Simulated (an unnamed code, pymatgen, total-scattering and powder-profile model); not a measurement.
# Polymorphs of Cu3HgS4 by powder diffraction

The pattern is calculated, not measured: kinematic powder X-ray diffraction, neutral independent atoms without anomalous dispersion, Lorentz-polarisation factor of an unpolarised beam without monochromator (pymatgen; no thermal factor).

Reference patterns for Cu Kα1 X-rays, λ = 1.54056 Å (the strongest 22 lines at most, each phase's strongest in the range = 100):

A. Cu3HgS4: Amm2, a = 3.811 Å, b = 7.691 Å, c = 10.728 Å, 16 atoms in the cell, 5.49 g/cm³.

| 2θ (°) | d (Å) | I | hkl |
| --- | --- | --- | --- |
| 14.16 | 6.2507 | 36.9 | 011 |
| 16.51 | 5.3638 | 11.0 | 002 |
| 23.11 | 3.8457 | 7.8 | 020 |
| 23.32 | 3.8108 | 7.2 | 100 |
| 27.39 | 3.2538 | 18.9 | 111 |
| 27.48 | 3.2425 | 10.4 | 013 |
| 28.54 | 3.1254 | 95.5 | 022 |
| 28.71 | 3.1065 | 100.0 | 102 |
| 33.07 | 2.7069 | 28.2 | 120 |
| 33.38 | 2.6819 | 14.1 | 004 |
| 35.99 | 2.4935 | 6.2 | 031 |
| 36.35 | 2.4695 | 12.1 | 113 |
| 37.17 | 2.4166 | 12.0 | 122 |

B. Cu3HgS4: P-43m, a = 5.396 Å, 8 atoms in the cell, 5.49 g/cm³.

d 5.396 Å (17, 100), d 3.816 Å (23, 110), d 3.115 Å (100, 111), d 2.698 Å (22, 200), d 2.413 Å (18, 210)

All phases are invented structures, not known compounds.

Simulated profile: kinematic lines, pseudo-Voigt shape with a Gaussian part from the instrument and a Lorentzian part 0.9λ/(D cos θ) + 4ε tan θ from the sample; no absorption or asymmetry.

The scan: X-rays of λ = 0.7293 Å; 2° to 19° in steps of 0.003°; instrument width H² = U tan²θ + V tan θ + W with U = 0.00208, V = -1.57e-05, W = 0.000202 deg²; strongest peak 10000 counts, Poisson noise, background 5 % of it at low angle. Picked peaks:

| 2θ (°) | height |
| --- | --- |
| 6.690 | 39.6 |
| 7.797 | 11.2 |
| 10.882 | 8.1 |
| 10.978 | 7.7 |
| 12.872 | 21.0 |
| 13.402 | 97.0 |
| 13.480 | 100.0 |
| 15.484 | 24.2 |
| 15.621 | 12.9 |
| 16.820 | 5.6 |
| 16.983 | 9.7 |
| 17.359 | 9.5 |

Q: Which form is this?

A (Cu3HgS4, Amm2): its lines 011 (d = 6.251 Å) at 6.69° stand free of the others.

The sample is form A alone (crystallites of 100 nm and microstrain 0.001).

Wall times in the study that this comes from, which may hold more runs than are used here (Cu3HgS4), all on 4 threads of Arm Neoverse V1, shared host:

| program | run | level | atoms | k-mesh | cutoff | runs | wall time |
| --- | --- | --- | --- | --- | --- | --- | --- |
| pymatgen | X-ray powder pattern | – | – | – | – | 2 | 1.4 to 1.5 s each |
| unnamed code | cell relaxation | PBE, spin-polarised | 8 | 7×4×4 | 420 eV | 1 | 2.7 min |
| unnamed code | cell relaxation | PBE, spin-polarised | 8 | 5×5×5 | 420 eV | 1 | 37 s |

[A formula made up here can match a known compound.]
